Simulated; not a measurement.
The structure below was handed to an optimiser as a first guess. [Al(Me)(OSiH3)2]+ (intended: bonds 1 Al–C, 2 Al–O, 3 C–H, 6 H–Si, 2 O–Si), torsions set: O6-Al1-C2-H3 = 180 deg.

```xyz
15

Al     0.2334     0.3415     0.3303
C      1.0626     1.7106     1.5044
H      1.7746     1.2829     2.2083
H      0.2926     2.2328     2.0729
H      1.5821     2.4667     0.9145
O     -0.8921     0.8213    -0.8196
Si    -1.9684     1.2220    -1.9717
H     -3.2945     0.8898    -1.4457
H     -1.6498     0.4600    -3.1847
H     -1.8155     2.6632    -2.1894
O      0.6080    -1.2935     0.4469
Si     0.9471    -2.8810     0.5159
H     -0.2849    -3.5714     0.9038
H      1.9937    -3.0538     1.5254
H      1.4116    -3.2907    -0.8116
```
Charge +1, spin multiplicity 2.

Level of theory: PBE/def2-TZVP, unrestricted.

After 50 energy evaluations the energy has fallen by 6.69 kcal/mol and the intended bonds are there. The end point (C1): not proven a minimum (small imaginary modes left: 11i cm⁻¹). The set torsions now read -170°.

Final geometry:
```xyz
15

Al     0.0563     0.1054     0.1273
C      0.5670     1.3903     1.5816
H      1.3388     0.9044     2.1894
H     -0.3620     1.5717     2.1407
H      0.9249     2.2949     1.0729
O     -0.9224     0.6960    -1.1211
Si    -1.8486     1.6751    -2.0912
H     -3.0656     2.1185    -1.3548
H     -2.2537     0.7733    -3.2390
H     -1.0203     2.7963    -2.6202
O      0.6129    -1.4895     0.2274
Si     1.3552    -2.8938     0.7129
H      0.7750    -3.3565     2.0048
H      2.8331    -2.7009     0.7484
H      1.0097    -3.8849    -0.3793
```

At the end point <S²> = 0.75. Bonds are judged by distance (1.2 times the sum of covalent radii, 1.32 for bridging hydrogen, 1.5 where pieces are held stiffly; atoms across a flat four-ring of two O, N, S or halogen bridges, and doubly bridged s-block atoms, are not joined).
